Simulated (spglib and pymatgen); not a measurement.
Space group P4/mbm (No. 127); a = 8.7622 Å, b = 8.7622 Å, c = 11.4925 Å, α = 90.00°, β = 90.00°, γ = 90.00°

```csv
atom,site,symmetry,x,y,z
Ba,4g,m.2m,0.1574,0.3426,0.0000
Ba,4e,4..,0.0000,0.0000,0.2848
In,4f,2.mm,0.0000,0.5000,0.3453
Te,4h,m.2m,0.1800,0.3200,0.5000
Se,8k,..m,0.3415,0.1585,0.1982
Se,2a,4/m..,0.0000,0.0000,0.0000
```

### Question
Generate every atomic position in the conventional cell.

### Answer
26 atoms, in fractional coordinates:

| atom | x | y | z |
|---|---|---|---|
| Ba | 0.1574 | 0.3426 | 0.0000 |
| Ba | 0.3426 | 0.8426 | 0.0000 |
| Ba | 0.6574 | 0.1574 | 0.0000 |
| Ba | 0.8426 | 0.6574 | 0.0000 |
| Ba | 0.0000 | 0.0000 | 0.2848 |
| Ba | 0.0000 | 0.0000 | 0.7152 |
| Ba | 0.5000 | 0.5000 | 0.2848 |
| Ba | 0.5000 | 0.5000 | 0.7152 |
| In | 0.0000 | 0.5000 | 0.3453 |
| In | 0.0000 | 0.5000 | 0.6547 |
| In | 0.5000 | 0.0000 | 0.3453 |
| In | 0.5000 | 0.0000 | 0.6547 |
| Te | 0.1800 | 0.3200 | 0.5000 |
| Te | 0.3200 | 0.8200 | 0.5000 |
| Te | 0.6800 | 0.1800 | 0.5000 |
| Te | 0.8200 | 0.6800 | 0.5000 |
| Se | 0.1585 | 0.6585 | 0.1982 |
| Se | 0.1585 | 0.6585 | 0.8018 |
| Se | 0.3415 | 0.1585 | 0.1982 |
| Se | 0.3415 | 0.1585 | 0.8018 |
| Se | 0.6585 | 0.8415 | 0.1982 |
| Se | 0.6585 | 0.8415 | 0.8018 |
| Se | 0.8415 | 0.3415 | 0.1982 |
| Se | 0.8415 | 0.3415 | 0.8018 |
| Se | 0.0000 | 0.0000 | 0.0000 |
| Se | 0.5000 | 0.5000 | 0.0000 |

The structure is the DFT-relaxed one (GGA, GGA+U or r2SCAN) of Materials Project entry mp-1193105. (spglib and pymatgen; tolerance 0.01 Å.)
